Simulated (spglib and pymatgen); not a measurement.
Simulated powder pattern, Cu Kα, λ = 1.54184 Å (kinematic, ideal powder, no thermal factors, no anomalous dispersion; the 14 strongest lines at most, above 1 %, up to 2θ = 90°):

| 2θ (°) | I/Imax (%) |
|---|---|
| 16.26 | 28 |
| 23.57 | 77 |
| 24.13 | 100 |
| 26.17 | 70 |
| 27.39 | 43 |
| 27.50 | 50 |
| 30.89 | 73 |
| 34.11 | 46 |
| 42.17 | 63 |
| 43.79 | 41 |
| 45.40 | 46 |
| 46.21 | 35 |
| 46.81 | 27 |
| 52.06 | 26 |

Problem. To which candidate does the pattern belong?
A. La(YS2)3, P2₁/m (No. 11), a = 11.1221 Å, b = 4.0198 Å, c = 11.3901 Å, α = γ = 90.00°, β = 108.77°
B. La(LuS2)3, P2₁/m (No. 11), a = 10.9417 Å, b = 3.9374 Å, c = 11.1757 Å, α = γ = 90.00°, β = 109.04°
C. NdHo3S6, P2₁/m (No. 11), a = 11.0250 Å, b = 3.9669 Å, c = 11.2946 Å, α = γ = 90.00°, β = 108.79°
D. LaHo3S6, P2₁/m (No. 11), a = 11.0646 Å, b = 3.9955 Å, c = 11.3274 Å, α = γ = 90.00°, β = 108.85°

Solution. D, LaHo3S6, P2₁/m (No. 11), a = 11.0646 Å, b = 3.9955 Å, c = 11.3274 Å, α = γ = 90.00°, β = 108.85°

Other candidates: La(LuS2)3, DFT-relaxed, Materials Project mp-1106254; La(YS2)3, DFT-relaxed, Materials Project mp-1211293; NdHo3S6, DFT-relaxed, Materials Project mp-1189307.

Coordinates from mp-1188862 of the Materials Project (computed, not measured). (spglib and pymatgen; tolerance 0.01 Å.)
